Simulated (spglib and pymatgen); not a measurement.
**MnAg2SnTe4 in I-42m**

Space group I-42m (No. 121); a = 6.4272 Å, b = 6.4272 Å, c = 13.0009 Å, α = 90.00°, β = 90.00°, γ = 90.00°

| atom | site | symmetry | x | y | z |
|---|---|---|---|---|---|
| Mn | 2a | -42m | 0.0000 | 0.0000 | 0.0000 |
| Ag | 4d | -4.. | 0.0000 | 0.5000 | 0.2500 |
| Sn | 2b | -42m | 0.0000 | 0.0000 | 0.5000 |
| Te | 8i | ..m | 0.2568 | 0.2568 | 0.3753 |

The cell is strained by -3 % along [110]; perpendicular directions and fractional coordinates are kept.

Task: Give the symmetry of the changed crystal and its independent sites.

Result: Orthorhombic, point group mm2 (order 4, from 8), Pearson symbol oF32. Sites in one of the equivalent settings:

Space group Fmm2 (No. 42); a = 8.817 Å, b = 9.089 Å, c = 13.001 Å, α = 90.00°, β = 90.00°, γ = 90.00°

```
atom  site  symmetry       x       y       z
----  ----  --------  ------  ------  ------
Mn      4a       mm2  0.0000  0.0000  0.0000
Ag      8b       ..2  0.2500  0.2500  0.2500
Sn      4a       mm2  0.5000  0.5000  0.5000
Te      8c       m..  0.0000  0.2568  0.3753
Te      8d       .m.  0.2432  0.0000  0.1247
```

The structure is the DFT-relaxed one (GGA, GGA+U or r2SCAN) of Materials Project entry mp-1206045. Worked out with spglib and pymatgen to 0.01 Å.
